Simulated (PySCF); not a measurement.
Gas-phase reaction: Al(OH)3 + 3 AlH → 4 Al + 3 H2O

Method: PySCF energies plus ideal-gas RRHO corrections (1 bar). † marks an energy on the PBE0/def2-TZVP geometry and frequencies; other levels use their own. MP2 and CCSD(T) freeze the core. 6-31G* has spherical d functions here. Open shells (unrestricted): Al (multiplicity 2); the rest are closed-shell singlets. Spin-orbit splitting is ignored; it lowers the true energy and changes the entropy of Al. B3LYP is the form with VWN-RPA correlation. Al(OH)3: computed as isolated molecules; such fragments, hydroxides, amides, oligomers or adducts are transient or little studied in the gas. MP2 isn't extrapolated to the basis-set limit. CCSD(T) isn't extrapolated to the basis-set limit.

```json
[
 {"level": "B3LYP/6-31G*", "ΔH°(298 K), kJ": "840"},
 {"level": "CCSD(T)/def2-SVP†", "ΔH°(298 K), kJ": "815"},
 {"level": "HF/def2-TZVP†", "ΔH°(298 K), kJ": "[?]"},
 {"level": "MP2/def2-SVP†", "ΔH°(298 K), kJ": "832"},
 {"level": "MP2/def2-TZVPP†", "ΔH°(298 K), kJ": "[?]"},
 {"level": "PBE/def2-TZVP†", "ΔH°(298 K), kJ": "802"},
 {"level": "PBE0/def2-QZVP†", "ΔH°(298 K), kJ": "[?]"},
 {"level": "PBE0/def2-SVP†", "ΔH°(298 K), kJ": "[?]"},
 {"level": "PBE0/def2-TZVP", "ΔH°(298 K), kJ": "803"},
 {"level": "ωB97M-V/def2-TZVP†", "ΔH°(298 K), kJ": "887"}
]
```

Task: Some entries are withheld; supply them.

Result: 
- HF/def2-TZVP†, ΔH°(298 K), kJ: 695
- MP2/def2-TZVPP†, ΔH°(298 K), kJ: 845
- PBE0/def2-QZVP†, ΔH°(298 K), kJ: 787
- PBE0/def2-SVP†, ΔH°(298 K), kJ: 817
